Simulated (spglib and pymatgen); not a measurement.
Space group I4/mmm (No. 139); a = b = 4.328 Å, c = 10.627 Å, α = β = γ = 90.00°

```tsv
atom	site	symmetry	x	y	z
Ca	2a	4/mmm	0.0000	0.0000	0.0000
Ga	4d	-4m2	0.0000	0.5000	0.2500
Ga	4e	4mm	0.0000	0.0000	0.3847
```

Q: Which lines does a powder of this crystal give with Cu Kα radiation (λ = 1.54184 Å)?

A: Simulated powder pattern, Cu Kα, λ = 1.54184 Å (kinematic, ideal powder, no thermal factors, no anomalous dispersion; the 30 strongest lines at most, above 1 %, up to 2θ = 90°):

```json
[
 {"2θ (°)": "16.68", "I/Imax (%)": "24", "hkl": "(002)"},
 {"2θ (°)": "22.18", "I/Imax (%)": "30", "hkl": "(101)"},
 {"2θ (°)": "29.18", "I/Imax (%)": "3.2", "hkl": "(110)"},
 {"2θ (°)": "32.67", "I/Imax (%)": "40", "hkl": "(103)"},
 {"2θ (°)": "33.74", "I/Imax (%)": "1.3", "hkl": "(004)"},
 {"2θ (°)": "33.80", "I/Imax (%)": "100", "hkl": "(112)"},
 {"2θ (°)": "41.74", "I/Imax (%)": "73", "hkl": "(200)"},
 {"2θ (°)": "45.20", "I/Imax (%)": "63", "hkl": "(114)"},
 {"2θ (°)": "45.25", "I/Imax (%)": "7.9", "hkl": "(202)"},
 {"2θ (°)": "47.67", "I/Imax (%)": "26", "hkl": "(105)"},
 {"2θ (°)": "47.77", "I/Imax (%)": "8.4", "hkl": "(211)"},
 {"2θ (°)": "51.60", "I/Imax (%)": "4.4", "hkl": "(006)"},
 {"2θ (°)": "53.99", "I/Imax (%)": "18", "hkl": "(213)"},
 {"2θ (°)": "54.71", "I/Imax (%)": "1.1", "hkl": "(204)"},
 {"2θ (°)": "60.38", "I/Imax (%)": "7.5", "hkl": "(116)"},
 {"2θ (°)": "60.51", "I/Imax (%)": "23", "hkl": "(220)"},
 {"2θ (°)": "63.24", "I/Imax (%)": "2.9", "hkl": "(222)"},
 {"2θ (°)": "65.19", "I/Imax (%)": "19", "hkl": "(215)"},
 {"2θ (°)": "65.27", "I/Imax (%)": "1.6", "hkl": "(301)"},
 {"2θ (°)": "68.45", "I/Imax (%)": "7.3", "hkl": "(206)"},
 {"2θ (°)": "70.48", "I/Imax (%)": "3.9", "hkl": "(303)"},
 {"2θ (°)": "70.95", "I/Imax (%)": "6.3", "hkl": "(008)"},
 {"2θ (°)": "71.14", "I/Imax (%)": "21", "hkl": "(312)"},
 {"2θ (°)": "78.64", "I/Imax (%)": "23", "hkl": "(314)"},
 {"2θ (°)": "80.46", "I/Imax (%)": "5.0", "hkl": "(305)"},
 {"2θ (°)": "80.54", "I/Imax (%)": "1.8", "hkl": "(321)"},
 {"2θ (°)": "83.49", "I/Imax (%)": "4.1", "hkl": "(226)"},
 {"2θ (°)": "85.18", "I/Imax (%)": "1.6", "hkl": "(109)"},
 {"2θ (°)": "85.40", "I/Imax (%)": "4.5", "hkl": "(323)"},
 {"2θ (°)": "85.84", "I/Imax (%)": "15", "hkl": "(208)"}
]
```

Structure: Materials Project mp-1976, relaxed with DFT. Worked out with spglib and pymatgen to 0.01 Å.
